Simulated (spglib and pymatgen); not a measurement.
The cell below is in an arbitrary setting: basis, origin, orientation and order of atoms are not standard.

```xyz
10
Lattice="-3.6189 0.0000 5.1371 -5.3889 -3.1212 0.0000 5.3889 -3.1212 0.0000" Properties=species:S:1:pos:R:3 pbc="T T T"
Ba    -1.3870    -1.1040     2.9774
Ba     0.4599    -4.2252     0.3036
Bi     0.4214    -4.2252     4.2090
Nd    -3.1580    -4.2252     1.6405
O      0.0950    -1.1040     0.6673
O      1.5712    -2.7203     3.1944
O     -2.4983    -2.6089     0.0866
O     -3.8176    -2.6089     3.1944
O     -1.0221    -4.2252     2.6137
O      2.8906    -2.7203     0.0866
```

**Question.** Find the space group, the conventional cell and the occupied Wyckoff positions.

**Answer.** Monoclinic, point group 2/m, Pearson symbol mS20; the primitive cell holds 10 atoms. Sites, in one of the equivalent choices of origin:

Space group C2/m (No. 12); a = 10.7777 Å, b = 6.2423 Å, c = 6.2838 Å, α = 90.00°, β = 125.16°, γ = 90.00°

```tsv
atom	site	symmetry	x	y	z
Ba	4i	m	0.2483	0.0000	0.2398
Nd	2c	2/m	0.5000	0.5000	0.5000
Bi	2b	2/m	0.0000	0.5000	0.0000
O	4i	m	0.2618	0.0000	0.6895
O	8j	1	0.4596	0.2411	0.1975
```

Coordinates from mp-546321 of the Materials Project (computed, not measured). Analysis: spglib and pymatgen, 0.01 Å.
